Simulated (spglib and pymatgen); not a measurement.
```
CELL_PARAMETERS angstrom
      0.00000     5.61882     5.61882
      5.61882     0.00000     5.61882
      5.61882     5.61882     0.00000
ATOMIC_POSITIONS crystal
  K  0.50000 0.50000 0.50000
  Cs 0.75000 0.75000 0.75000
  Cs 0.25000 0.25000 0.25000
  Lu 0.00000 0.00000 0.00000
  Cl 0.76989 0.23011 0.23011
  Cl 0.23011 0.76989 0.76989
  Cl 0.23011 0.76989 0.23011
  Cl 0.76989 0.23011 0.76989
  Cl 0.23011 0.23011 0.76989
  Cl 0.76989 0.76989 0.23011
```

Problem. Compute the reciprocal basis b1, b2, b3 (a_i·b_j = 2π δ_ij).

Solution. rows in 1/Å:
```
-0.5591   0.5591   0.5591
 0.5591  -0.5591   0.5591
 0.5591   0.5591  -0.5591
```

Zone volume 0.6992 Å⁻³.

Problem. How many irreducible k-points remain of a Γ-centred 5×5×5 mesh, with time reversal?

Solution. 10 of 125.

Structure: Materials Project mp-1112760, relaxed with DFT. Worked out with spglib and pymatgen to 0.01 Å.
